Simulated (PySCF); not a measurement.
A run for PySCF: R-HF/STO-3G on C5H6 (SMILES C#CC(=C)C).

```python
from pyscf import gto, scf, dft, mp
from pyscf.data.elements import chemcore

mol = gto.M(
    atom='''
    C    -1.76005761    1.67516714    0.34288636
    C    -0.98837771    0.77472579    0.14211592
    C    -0.02632171   -0.25583559   -0.08027388
    C    -0.40208372   -1.47247429   -0.48610972
    C     1.41199409    0.11756535    0.16961163
    H    -2.45362388    2.46057165    0.51606602
    H    -1.44161992   -1.71404799   -0.65805174
    H     0.33001703   -2.25157099   -0.65388554
    H     1.55032672    0.44152476    1.20334182
    H     1.70821625    0.95160323   -0.47013926
    H     2.07153046   -0.72722909   -0.02556161
    ''',
    basis='sto-3g',
    charge=0, spin=0, verbose=3, max_memory=1800)
mf = scf.RHF(mol)
mf.conv_tol = 1e-8
mf.max_cycle = 100
mf.kernel()
if not mf.converged:
    mf = mf.newton().run(mf.mo_coeff, mf.mo_occ)
```

The log:

```
converged SCF energy = -190.387048944517
```

The run converged.

Cost: very roughly 0.13 core-seconds.
